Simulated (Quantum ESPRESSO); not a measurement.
Worked example: self-consistent single point of a sheet of SnSe2 (3 atoms in the cell) in Quantum ESPRESSO.

Method: PBEsol, GBRV 1.5 ultrasoft (PBESOL) pseudopotentials (plane waves; Quantum ESPRESSO 7.5).

```
SnSe2
1.0
    3.81246     0.00000     0.00000
   -1.90623     3.30169     0.00000
    0.00000     0.00000    17.09974
Sn Se
1 2
Direct
  0.99910   0.98688   0.50141
  0.33572   0.67534   0.58580
  0.66518   0.33778   0.41279
```

Reference input (self-consistent single point, DFT, PBE, plane waves, GBRV 1.5 ultrasoft (PBE) pseudopotentials): ecutwfc = 40 Ry; ecutrho = 200 Ry; occupations = smearing; smearing = gaussian; degauss = 0.0073499 Ry; potentials = {Sn: sn_pbe_v1.4.uspp.F.UPF, Se: se_pbe_v1.uspp.F.UPF}; K_POINTS = automatic 5 5 1 0 0 0; conv_thr = 1e-11 Ry; mixing_beta = 0.4. This run's input differs from it in these lines:

```diff
@@ -23,4 +23,4 @@
 ATOMIC_SPECIES
-Sn   118.7100  sn_pbe_v1.4.uspp.F.UPF
-Se    78.9710  se_pbe_v1.uspp.F.UPF
+Sn   118.7100  sn_pbesol_v1.4.uspp.F.UPF
+Se    78.9710  se_pbesol_v1.uspp.F.UPF
 ATOMIC_POSITIONS crystal
```

The program printed (abridged):

```
     Self-consistent Calculation

     iteration #  1     ecut=    40.00 Ry     beta= 0.40

     negative rho (up, down):  9.513E-05 0.000E+00

     total energy              =    -245.48175004 Ry
     estimated scf accuracy    <       0.48594062 Ry

     iteration #  2     ecut=    40.00 Ry     beta= 0.40

     negative rho (up, down):  1.474E-04 0.000E+00

     total energy              =    -245.56270992 Ry
     estimated scf accuracy    <       0.06406033 Ry

     iteration #  3     ecut=    40.00 Ry     beta= 0.40

     negative rho (up, down):  1.945E-04 0.000E+00

     total energy              =    -245.57249044 Ry
     estimated scf accuracy    <       0.01055652 Ry

   [... 8 blocks of this kind left out ...]

     iteration # 12     ecut=    40.00 Ry     beta= 0.40

     negative rho (up, down):  2.802E-04 0.000E+00

     total energy              =    -245.57448401 Ry
     estimated scf accuracy    <          6.4E-11 Ry

     iteration # 13     ecut=    40.00 Ry     beta= 0.40

     negative rho (up, down):  2.806E-04 0.000E+00
     End of self-consistent calculation

     the Fermi energy is    -1.2038 ev

!    total energy              =    -245.57448401 Ry
     estimated scf accuracy    <          1.6E-12 Ry
     smearing contrib. (-TS)   =      -0.00000000 Ry
     internal energy E=F+TS    =    -245.57448401 Ry

     convergence has been achieved in  13 iterations

     negative rho (up, down):  2.806E-04 0.000E+00

     Forces acting on atoms (cartesian axes, Ry/au):

     atom    1 type  1   force =    -0.00959719    0.01869906   -0.02548420
     atom    2 type  2   force =     0.00570999   -0.01106440    0.05524262
     atom    3 type  2   force =     0.00388720   -0.00763467   -0.02975842

     Total force =     0.072505     Total SCF correction =     0.000002

     negative rho (up, down):  2.806E-04 0.000E+00
          total   stress  (Ry/bohr**3)                   (kbar)     P=       16.18
   0.00008833  -0.00000278   0.00000306           12.99       -0.41        0.45
  -0.00000278   0.00008079  -0.00000572           -0.41       11.88       -0.84
   0.00000306  -0.00000572   0.00016091            0.45       -0.84       23.67

   JOB DONE.
```

The run converged in 13 iterations. Against the reference run the largest force goes from 1.773 to 1.456 eV/Å and the gap on the mesh goes from 1.242 to 1.174 eV.

The starting cell was generated: these elements placed on a structure prototype, without a prior relaxation; it need not be a known phase or ordering of this composition. Its atoms were displaced at random. Forces in this geometry exceed 1 eV/Å.

Cost on one core of a shared machine: roughly 60 s.
